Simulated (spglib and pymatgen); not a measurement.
```cif
data_Al40Fe8Tm4
_chemical_formula_sum 'Tm4 Al40 Fe8'
_space_group_name_H-M_alt 'Cmcm'
_space_group_IT_number 63
_space_group_name_Hall '-C 2c 2'
_cell_length_a 8.83286
_cell_length_b 10.05000
_cell_length_c 8.85413
_cell_angle_alpha 90.000
_cell_angle_beta 90.000
_cell_angle_gamma 90.000
loop_
_atom_site_label
_atom_site_type_symbol
_atom_site_symmetry_multiplicity
_atom_site_Wyckoff_symbol
_atom_site_fract_x
_atom_site_fract_y
_atom_site_fract_z
_atom_site_occupancy
Tm1 Tm 4 c 0.00000 0.12637 0.75000 1
Al1 Al 8 f 0.00000 0.62581 0.04890 1
Al2 Al 8 e 0.22749 0.00000 0.00000 1
Al3 Al 8 f 0.00000 0.15771 0.09676 1
Al4 Al 8 g 0.27444 0.14054 0.25000 1
Al5 Al 8 g 0.15126 0.37042 0.25000 1
Fe1 Fe 8 d 0.25000 0.25000 0.00000 1
```

### Question
Do the factor-group analysis of the Γ-point phonons.

### Answer
Point group mmm, 26 atoms in the primitive cell, 78 modes. Γ = 10Ag + 9B1g + 6B2g + 8B3g + 8Au + 12B1u + 14B2u + 11B3u. Acoustic: B1u + B2u + B3u. IR active: 11B1u + 13B2u + 10B3u. Raman active: 10Ag + 9B1g + 6B2g + 8B3g. Silent: 8Au. (Labels as in phonopy's character tables, standard setting.)

The structure is the DFT-relaxed one (GGA, GGA+U or r2SCAN) of Materials Project entry mp-1208007. Worked out with spglib and pymatgen to 0.01 Å.
